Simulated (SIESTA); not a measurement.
# Input and output of a self-consistent single point for a sheet of SnO (4 atoms in the cell) (SIESTA)

Level of theory: GGA revPBE, numerical atomic orbitals DZP, PseudoDojo PBE standard norm-conserving potentials (rewritten from UPF to PSML) (SIESTA).

Input as run:

```
# files in the folder: Sn.psml O.psml (PseudoDojo PBE standard)
SystemName  SnO
SystemLabel sno

NumberOfAtoms                4
NumberOfSpecies              2
%block ChemicalSpeciesLabel
  1 50 Sn
  2 8 O
%endblock ChemicalSpeciesLabel
LatticeConstant              1.0 Ang
%block LatticeVectors
     3.728983000    0.000000000    0.000000000
     0.000000000    3.728983000    0.000000000
     0.000000000    0.000000000   16.225354000
%endblock LatticeVectors
AtomicCoordinatesFormat      ScaledCartesian
%block AtomicCoordinatesAndAtomicSpecies
     1.793983889   -0.061774332    9.176784391  1
     0.054357385    2.002833040    6.917566100  1
     0.034116465   -0.011563576    8.164452105  2
     1.846525260    1.799487868    8.191905404  2
%endblock AtomicCoordinatesAndAtomicSpecies

XC.functional                GGA
XC.authors                   revPBE
PAO.BasisSize                DZP
PAO.EnergyShift              0.01 Ry
MeshCutoff                   350 Ry
%block kgrid.MonkhorstPack
    9   0   0  0.0
    0   9   0  0.0
    0   0   1  0.0
%endblock kgrid.MonkhorstPack
OccupationFunction           FD
ElectronicTemperature        1160.45 K

MaxSCFIterations             150
SCF.Mixer.Method             Pulay
SCF.Mixer.Weight             0.2
SCF.Mixer.History            6
SCF.DM.Tolerance             1.0E-04
Diag.ParallelOverK           true
WriteForces                  true
```

Log, with long lists cut:

```
reinit: Reading from file input.fdf

reinit: System Name: SnO
reinit: System Label: sno

coor:   Atomic-coordinates input format  =     Cartesian coordinates
coor:                                          (in units of alat)

siesta: Atomic coordinates (Bohr) and species
siesta:      3.39014  -0.11674  17.34161  1        1
siesta:      0.10272   3.78481  13.07231  1        2
siesta:      0.06447  -0.02185  15.42858  2        3
siesta:      3.48943   3.40054  15.48046  2        4

siesta: System type = slab

initatomlists: Number of atoms, orbitals, and projectors:      4    62    90

siesta: ******************** Simulation parameters ****************************
redata: Spin configuration                          = none
redata: Time-Reversal Symmetry                      = T
redata: Number of Atomic Species                    =        2
redata: Mesh Cutoff                                 =   350.0000 Ry
redata: Net charge of the system                    =     0.0000 |e|
redata: Min. number of SCF Iter                     =        0
redata: Max. number of SCF Iter                     =      150
redata: SCF convergence failure will abort job
redata: SCF mix quantity                            = Hamiltonian
redata: Mix DM or H after convergence               =   F
redata: Recompute H after scf cycle                 =   F
redata: Mix DM in first SCF step                    =   T
redata: No kicks to SCF
redata: DM Mixing Weight for Kicks                  =     0.5000
redata: Require Harris convergence for SCF          =   F
redata: Harris energy tolerance for SCF             =     0.000100 eV
redata: Require DM convergence for SCF              =   T
redata: DM tolerance for SCF                        =     0.000100
redata: Require EDM convergence for SCF             =   F
redata: EDM tolerance for SCF                       =     0.001000 eV
redata: Require H convergence for SCF               =   T
redata: Hamiltonian tolerance for SCF               =     0.001000 eV
redata: Require (free) Energy convergence for SCF   =   F
redata: (free) Energy tolerance for SCF             =     0.000100 eV
redata: Using DFT-D3 dispersion                     =   F
redata: Using Saved Data (generic)                  =   F
redata: Method of Calculation                       = Diagonalization
redata: Electronic Temperature                      =  1160.4500 K
redata: Number of TDED substeps                     =        3
redata: Dynamics option                             = Single-point calculation
redata: Save all siesta data in one NC              =   F
redata: ***********************************************************************

%block SCF.Mixers
  Pulay
%endblock SCF.Mixers

%block SCF.Mixer.Pulay
  # Mixing method
  method pulay
  variant stable

  # Mixing options
  weight 0.2000
  weight.linear 0.2000
  history 6
%endblock SCF.Mixer.Pulay

DM_history_depth set to one: no extrapolation allowed by default for geometry relaxation
Size of DM history Fstack: 1
Total number of electrons:    40.000000
Total ionic charge:    40.000000

* ProcessorY, Blocksize:    1  63

* Orbital distribution balance (max,min):    62    62

 Kpoints in:           45 . Kpoints trimmed:           41

siesta: k-grid: Number of k-points = 41
siesta: k-points from Monkhorst-Pack grid
siesta: k-cutoff (effective) =     8.113 Ang
siesta: k-point supercell and displacements
siesta: k-grid:     9     0     0      0.000
siesta: k-grid:     0     9     0      0.000
siesta: k-grid:     0     0     1      0.000

diag: Algorithm                                     = D&C
diag: Parallel over k                               =   F
diag: Use parallel 2D distribution                  =   F
diag: Parallel block-size                           = 63
diag: Parallel distribution                         =     1 x     1
diag: Used triangular part                          = Lower
diag: Absolute tolerance                            =  0.100E-15
diag: Orthogonalization factor                      =  0.100E-05
diag: Memory factor                                 =  1.0000

superc: Internal auxiliary supercell:     5 x     5 x     1  =      25
superc: Number of atoms, orbitals, and projectors:    100   1550   2250

                        Single-point calculation

superc: Internal auxiliary supercell:     5 x     5 x     1  =      25
superc: Number of atoms, orbitals, and projectors:    100   1550   2250

outcell: Unit cell vectors (Ang):
        3.728983    0.000000    0.000000
        0.000000    3.728983    0.000000
        0.000000    0.000000   16.225354

outcell: Cell vector modules (Ang)   :    3.728983    3.728983   16.225354
outcell: Cell angles (23,13,12) (deg):     90.0000     90.0000     90.0000
outcell: Cell volume (Ang**3)        :    225.6186
new_DM -- step:     1
Initializing Density Matrix...

Attempting to read DM from file... Failed...
DM filled with atomic data:

InitMesh: MESH = 48 x 48 x 192 = 442368
InitMesh: Mesh cutoff (required, used) =   350.000   387.005 Ry

stepf: Fermi-Dirac step function

        iscf     Eharris(eV)        E_KS(eV)     FreeEng(eV)     dDmax    Ef(eV) dHmax(eV)
   scf:    1    -5178.840968    -5186.180804    -5186.180805  0.711998 -3.508085  8.372743
   scf:    2    -5191.446118    -5189.415331    -5189.415351  0.109963 -3.316590  3.698454
   scf:    3    -5190.176307    -5189.877682    -5189.877730  0.051238 -3.365238  2.271905
   scf:    4    -5190.076534    -5190.002129    -5190.002160  0.097087 -3.601146  0.468441
   scf:    5    -5190.010275    -5190.009854    -5190.009894  0.007284 -3.576710  0.178760
   scf:    6    -5190.013198    -5190.011676    -5190.011715  0.013620 -3.541238  0.067321
   scf:    7    -5190.012124    -5190.011976    -5190.012013  0.003108 -3.534920  0.011438
   scf:    8    -5190.011928    -5190.011974    -5190.012010  0.001540 -3.532867  0.023784
   scf:    9    -5190.012001    -5190.011996    -5190.012032  0.000483 -3.531517  0.003604
   scf:   10    -5190.011997    -5190.011997    -5190.012033  0.000169 -3.530512  0.001340
   scf:   11    -5190.011997    -5190.011997    -5190.012033  0.000103 -3.530253  0.000530
   scf:   12    -5190.011997    -5190.011997    -5190.012033  0.000086 -3.530269  0.000171

SCF Convergence by DM+H criterion
max |DM_out - DM_in|         :     0.0000863077
max |H_out - H_in|      (eV) :     0.0001711175
SCF cycle converged after 12 iterations

Using DM_out to compute the final energy and forces

siesta: E_KS(eV) =            -5190.0120

siesta: E_KS - E_eggbox =     -5190.0120

siesta: Atomic forces (eV/Ang):
     1    1.365095    0.198523    4.986218
     2   -0.408824   -1.062394   -0.685424
     3   -1.438774    0.422978   -2.019985
     4    0.481469    0.434182   -2.284645
   Tot   -0.001034   -0.006711   -0.003835
   Max    4.986218
   Res    1.837120    sqrt( Sum f_i^2 / 3N )
   Max    4.986218    constrained

Stress tensor Voigt[x,y,z,yz,xz,xy] (kbar):      -52.02      -56.40      -41.44      -10.92      -13.53       -0.51
(Free)E + p*V (eV/cell)    -5182.9776
Target enthalpy (eV/cell)    -5190.0120

siesta: Program's energy decomposition (eV):
siesta: Ebs     =      -747.643135
siesta: Eions   =      4953.106606
siesta: Ena     =       300.672736
siesta: Ekin    =      3179.489480
siesta: Enl     =     -2281.726691
siesta: Eso     =         0.000000
siesta: Edftu   =         0.000000
siesta: DEna    =        -2.539446
siesta: DUscf   =         1.646493
siesta: DUext   =         0.000000
siesta: Ex      =     -1352.159849
siesta: Ec      =       -82.288113
siesta: Exc     =     -1434.447962
siesta: Eharris =     -5190.011997
siesta: Etot    =     -5190.011997
siesta: FreeEng =     -5190.012033

siesta: Atomic forces (eV/Ang):
siesta:      1    1.365095    0.198523    4.986218
siesta:      2   -0.408824   -1.062394   -0.685424
siesta:      3   -1.438774    0.422978   -2.019985
siesta:      4    0.481469    0.434182   -2.284645
siesta: ----------------------------------------
siesta:    Tot   -0.001034   -0.006711   -0.003835

siesta: Stress tensor (static) (eV/Ang**3):
siesta:    -0.032466   -0.000320   -0.008448
siesta:    -0.000320   -0.035204   -0.006816
siesta:    -0.008448   -0.006816   -0.025866

siesta: Cell volume =        225.618646 Ang**3

siesta: Pressure (static):
siesta:                Solid            Molecule  Units
siesta:           0.00033958          0.00021488  Ry/Bohr**3
siesta:           0.03117851          0.01972895  eV/Ang**3
siesta:          49.95348083         31.60925991  kBar

siesta: Electric dipole (a.u.)  =   -0.000000    0.000000   -0.299262
siesta: Electric dipole (Debye) =   -0.000000    0.000000   -0.760649
```

The run converged in 12 iterations.

The starting cell was generated: these elements placed on a structure prototype, without a prior relaxation; it need not be a known phase or ordering of this composition. Its atoms were displaced at random. Values carry the incompleteness of an atom-centred basis. Forces in this geometry exceed 1 eV/Å.

Cost on one core of a shared machine: roughly 30 s.
